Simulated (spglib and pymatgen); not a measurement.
Space group P4/mmm (No. 123); a = 3.9069 Å, b = 3.9069 Å, c = 15.9559 Å, α = 90.00°, β = 90.00°, γ = 90.00°

| atom | site | symmetry | x | y | z |
|---|---|---|---|---|---|
| Ba | 2h | 4mm | 0.5000 | 0.5000 | 0.2326 |
| Tb | 1c | 4/mmm | 0.5000 | 0.5000 | 0.0000 |
| Tb | 1d | 4/mmm | 0.5000 | 0.5000 | 0.5000 |
| Ti | 2g | 4mm | 0.0000 | 0.0000 | 0.3766 |
| Cu | 2g | 4mm | 0.0000 | 0.0000 | 0.1022 |
| O | 1b | 4/mmm | 0.0000 | 0.0000 | 0.5000 |
| O | 4i | 2mm. | 0.0000 | 0.5000 | 0.3911 |
| O | 2g | 4mm | 0.0000 | 0.0000 | 0.2590 |
| O | 4i | 2mm. | 0.0000 | 0.5000 | 0.0912 |

Q: Expand the sites to the full conventional cell.

A: 19 atoms, in fractional coordinates:

```tsv
atom	x	y	z
Ba	0.5000	0.5000	0.2326
Ba	0.5000	0.5000	0.7674
Tb	0.5000	0.5000	0.0000
Tb	0.5000	0.5000	0.5000
Ti	0.0000	0.0000	0.3766
Ti	0.0000	0.0000	0.6234
Cu	0.0000	0.0000	0.1022
Cu	0.0000	0.0000	0.8978
O	0.0000	0.0000	0.5000
O	0.0000	0.5000	0.3911
O	0.0000	0.5000	0.6089
O	0.5000	0.0000	0.3911
O	0.5000	0.0000	0.6089
O	0.0000	0.0000	0.2590
O	0.0000	0.0000	0.7410
O	0.0000	0.5000	0.0912
O	0.0000	0.5000	0.9088
O	0.5000	0.0000	0.0912
O	0.5000	0.0000	0.9088
```

The structure is the DFT-relaxed one (GGA, GGA+U or r2SCAN) of Materials Project entry mp-505223. (spglib and pymatgen; tolerance 0.01 Å.)
